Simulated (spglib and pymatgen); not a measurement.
The cell below is in an arbitrary setting: basis, origin, orientation and order of atoms are not standard.

```yaml
crystal:
  lattice:
    - [3.72593, 7.79875, 1.40858]
    - [1.59031, 4.39535, -1.32054]
    - [-2.02690, 3.03977, 3.20055]
  atoms:
    - { symbol: Hg, position: [0.32153, 0.81148, 0.71513] }
    - { symbol: Li, position: [0.32153, 0.31148, 0.21513] }
    - { symbol: Li, position: [0.82153, 0.56148, 0.46513] }
    - { symbol: Li, position: [0.82153, 0.06148, 0.96513] }
```

Reduce this cell to its standard setting and name the space group.

Tetragonal, point group 4/mmm, Pearson symbol tI8; the primitive cell holds 4 atoms. Sites, in one of the equivalent choices of origin:

Space group I4/mmm (No. 139); a = 4.205 Å, b = 4.205 Å, c = 7.682 Å, α = 90.00°, β = 90.00°, γ = 90.00°

```json
[
 {"atom": "Li", "site": "4d", "symmetry": "-4m2", "x": "0.0000", "y": "0.5000", "z": "0.2500"},
 {"atom": "Li", "site": "2b", "symmetry": "4/mmm", "x": "0.0000", "y": "0.0000", "z": "0.5000"},
 {"atom": "Hg", "site": "2a", "symmetry": "4/mmm", "x": "0.0000", "y": "0.0000", "z": "0.0000"}
]
```

Coordinates from mp-976047 of the Materials Project (computed, not measured). Analysis: spglib and pymatgen, 0.01 Å.
